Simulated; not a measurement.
Bond stretch in SMILES FC. The C1–F5 bond (C1 also carries H, H, H; F5 carries nothing else) is stretched with both fragments frozen at the PBE0/def2-TZVP optimised geometry.

Levels: RKS-PBE = unnamed code with restricted PBE/cc-pVTZ; UKS-PBE = unnamed code with unrestricted PBE/cc-pVTZ; UKS-B3LYP = unrestricted B3LYP/cc-pVTZ; MRCISD+Q = FIC MRCISD+Q on CASSCF(2,2)/cc-pVTZ, frozen core.

Energies relative to the lowest point of each curve near equilibrium, in kcal/mol; the last columns give the difference from MRCISD+Q:

| R / Å | RKS-PBE | UKS-PBE | UKS-B3LYP | MRCISD+Q | RKS-PBE − MRCISD+Q | UKS-PBE − MRCISD+Q | UKS-B3LYP − MRCISD+Q |
|---|---|---|---|---|---|---|---|
| 1.03 | 116.2 | 116.2 | 114.1 | 115.4 | 0.8 | 0.8 | -1.3 |
| 1.12 | 52.6 | 52.6 | 51.0 | 51.2 | 1.4 | 1.4 | -0.2 |
| 1.19 | 24.7 | 24.7 | 23.5 | 23.3 | 1.4 | 1.4 | 0.3 |
| 1.23 | 14.5 | 14.5 | 13.6 | 13.3 | 1.2 | 1.2 | 0.3 |
| 1.28 | 6.2 | 6.2 | 5.7 | 5.3 | 0.9 | 0.9 | 0.3 |
| 1.32 | 2.4 | 2.4 | 2.0 | 1.8 | 0.6 | 0.6 | 0.2 |
| 1.38 | 0.0 | 0.0 | 0.0 | 0.0 | 0.0 | 0.0 | 0.0 |
| 1.43 | 0.4 | 0.4 | 0.7 | 1.0 | -0.6 | -0.6 | -0.3 |
| 1.46 | 1.4 | 1.4 | 1.9 | 2.3 | -0.9 | -0.9 | -0.4 |
| 1.51 | 4.1 | 4.1 | 4.9 | 5.7 | -1.5 | -1.5 | -0.7 |
| 1.60 | 11.3 | 11.3 | 12.6 | 13.9 | -2.6 | -2.6 | -1.3 |
| 1.71 | 22.2 | 22.2 | 24.1 | 26.0 | -3.8 | -3.8 | -1.9 |
| 1.86 | 38.3 | 38.3 | 41.2 | 43.6 | -5.3 | -5.3 | -2.4 |
| 2.07 | 59.9 | 59.9 | 64.0 | 66.6 | -6.6 | -6.6 | -2.5 |
| 2.27 | 77.6 | 77.6 | 82.0 | 84.4 | -6.8 | -6.8 | -2.4 |
| 2.47 | 92.2 | 91.3 | 93.5 | 97.2 | -5.0 | -6.0 | -3.8 |
| 2.76 | 108.3 | 102.8 | 103.5 | 107.8 | 0.4 | -5.0 | -4.3 |
| 3.05 | 119.5 | 109.4 | 109.4 | 112.5 | 7.1 | -3.1 | -3.1 |
| 3.38 | 128.2 | 113.8 | 113.3 | 114.5 | 13.6 | -0.7 | -1.3 |
| 3.78 | 134.7 | 116.8 | 115.8 | 115.4 | 19.3 | 1.4 | 0.4 |
| 4.10 | 138.0 | 118.2 | 116.9 | 115.6 | 22.4 | 2.6 | 1.3 |
| 4.80 | 141.9 | 119.7 | 118.0 | 115.8 | 26.0 | 3.9 | 2.2 |

RKS-PBE is furthest from MRCISD+Q at 4.80 (26.0 kcal/mol, above); its mean absolute difference over the points is 5.8 kcal/mol.

UKS-PBE is furthest from MRCISD+Q at 2.27 (-6.8 kcal/mol, below); its mean absolute difference over the points is 2.6 kcal/mol.

UKS-B3LYP is furthest from MRCISD+Q at 2.76 (-4.3 kcal/mol, below); its mean absolute difference over the points is 1.4 kcal/mol.

The restricted form behind RKS-PBE keeps the bonding electrons paired and can't separate into open-shell fragments. The unrestricted determinant behind UKS-PBE is spin-contaminated at 2.47 to 4.80 Å (<S²> up to 0.8, against 0.00 for a pure singlet). The unrestricted determinant behind UKS-B3LYP is spin-contaminated at 2.27 to 4.80 Å (<S²> up to 1.0, against 0.00 for a pure singlet).
